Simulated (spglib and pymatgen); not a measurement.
## Mg3Cd in Pm-3m

Space group Pm-3m (No. 221); a = 4.406 Å, b = 4.406 Å, c = 4.406 Å, α = 90.00°, β = 90.00°, γ = 90.00°

```
atom  site  symmetry       x       y       z
----  ----  --------  ------  ------  ------
Mg      3c    4/mm.m  0.0000  0.5000  0.5000
Cd      1a      m-3m  0.0000  0.0000  0.0000
```

Question: How many optical modes are there at Γ, of which symmetry, and which show in IR and Raman spectra?

Answer: Point group m-3m, 4 atoms in the primitive cell, 12 modes. Γ = 3T1u + T2u. Acoustic: T1u. IR active: 2T1u. Raman active: none. Silent: T2u. (Labels as in phonopy's character tables, standard setting.)

Structure: Materials Project mp-978273, relaxed with DFT. Analysis: spglib and pymatgen, 0.01 Å.
